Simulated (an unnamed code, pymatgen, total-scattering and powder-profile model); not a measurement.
# Which form of KAg?

Simulated with pymatgen: kinematic powder X-ray diffraction, neutral independent atoms without anomalous dispersion, Lorentz-polarisation factor of an unpolarised beam without monochromator; isotropic B of 0.33 Å² (Ag) and 0.63 Å² (K).

Reference patterns for Cu Kα1 X-rays, λ = 1.54056 Å (the strongest 22 lines at most, each phase's strongest in the range = 100):

A. KAg: P4/mmm, a = 4.093 Å, c = 3.938 Å, 2 atoms in the cell, 3.70 g/cm³.

| 2θ (°) | d (Å) | I | hkl |
| --- | --- | --- | --- |
| 21.69 | 4.0933 | 27.4 | 100 |
| 22.56 | 3.9378 | 12.5 | 001 |
| 30.87 | 2.8944 | 52.9 | 110 |
| 31.50 | 2.8378 | 100.0 | 101 |
| 38.57 | 2.3322 | 12.9 | 111 |
| 44.22 | 2.0466 | 18.2 | 200 |
| 46.06 | 1.9689 | 8.0 | 002 |
| 49.77 | 1.8306 | 6.1 | 210 |
| 50.20 | 1.8160 | 5.9 | 201 |
| 51.46 | 1.7743 | 5.5 | 102 |
| 55.30 | 1.6600 | 34.9 | 211 |
| 56.48 | 1.6279 | 16.2 | 112 |
| 64.32 | 1.4472 | 5.2 | 220 |
| 65.76 | 1.4189 | 9.7 | 202 |
| 68.74 | 1.3644 | 1.1 | 300 |
| 69.09 | 1.3584 | 2.2 | 221 |
| 70.14 | 1.3406 | 4.2 | 212 |
| 71.86 | 1.3126 | 0.5 | 003 |
| 73.04 | 1.2944 | 6.9 | 310 |
| 73.38 | 1.2892 | 6.8 | 301 |

B. KAg: R-3m, a = 4.860 Å, c = 12.059 Å, 6 atoms in the cell, 2.97 g/cm³.

d 4.020 Å (10, 003), d 3.974 Å (30, 101), d 3.451 Å (100, 012), d 2.451 Å (38, 104), d 2.430 Å (37, 110), d 2.093 Å (5.5, 015), d 2.080 Å (11, 113), d 2.073 Å (5.3, 021), d 2.010 Å (6.7, 006), d 1.987 Å (19, 202), d 1.726 Å (12, 024), d 1.594 Å (2.2, 107), d 1.586 Å (2.2, 205), d 1.577 Å (4.3, 211), d 1.549 Å (16, 116), d 1.538 Å (15, 122), d 1.419 Å (5.7, 018), d 1.407 Å (11, 214), d 1.403 Å (5.4, 300), d 1.333 Å (1.2, 027), d 1.328 Å (2.4, 125), d 1.325 Å (2.4, 303)

All phases are invented structures, not known compounds.

Simulated profile: kinematic lines, pseudo-Voigt shape with a Gaussian part from the instrument and a Lorentzian part 0.9λ/(D cos θ) + 4ε tan θ from the sample; no absorption or asymmetry.

The scan: Cu Kα1+Kα2 X-rays, λ = 1.5406 Å (Kα1); 5° to 90° in steps of 0.02°; instrument width H² = U tan²θ + V tan θ + W with U = 0.0268, V = -0.0018, W = 0.0108 deg²; strongest peak 10000 counts, Poisson noise, background 2 % of it at low angle. Picked peaks:

```csv
2θ (°),height
21.708,32.3
22.575,14.6
30.884,54.0
31.512,100.0
38.581,11.2
44.229,14.6
46.065,6.6
49.769,4.5
50.186,4.5
51.468,3.6
55.301,24.5
56.485,10.8
64.316,3.0
65.767,5.9
69.086,1.2
70.138,2.3
73.055,3.5
73.352,3.7
76.093,3.3
77.576,1.5
80.253,0.8
82.698,2.2
85.486,0.6
86.742,0.5
88.401,0.6
89.854,3.2
```

Each line has a Kα2 partner, which isn't picked apart here.

Q: Which form is this?

A (KAg, P4/mmm): its lines 100 (d = 4.093 Å) at 21.71°, 110 (d = 2.894 Å) at 30.88°, 101 (d = 2.838 Å) at 31.51° and 211 (d = 1.660 Å) at 55.30° stand free of the others.

The sample is form A alone (an ideal sample).

Wall times in the study that this comes from, which may hold more runs than are used here (KAg), all on 4 threads of Arm Neoverse N1, shared host:

| program | run | level | atoms | k-mesh | cutoff | runs | wall time |
| --- | --- | --- | --- | --- | --- | --- | --- |
| pymatgen | X-ray powder pattern | – | – | – | – | 2 | 1.8 to 1.9 s each |
| unnamed code | cell relaxation | r2SCAN | 2 | 7×7×5 | 500 eV | 1 | 25 s |
| unnamed code | cell relaxation | r2SCAN | 2 | 8×8×8 | 500 eV | 1 | 62 s |

[Logs are printed without paths, hosts, clocks, repeated set-up lines and the standing remarks that a program may print on its own settings, such as how far it seeks lower states.]

[A formula made up here can match a known compound.]
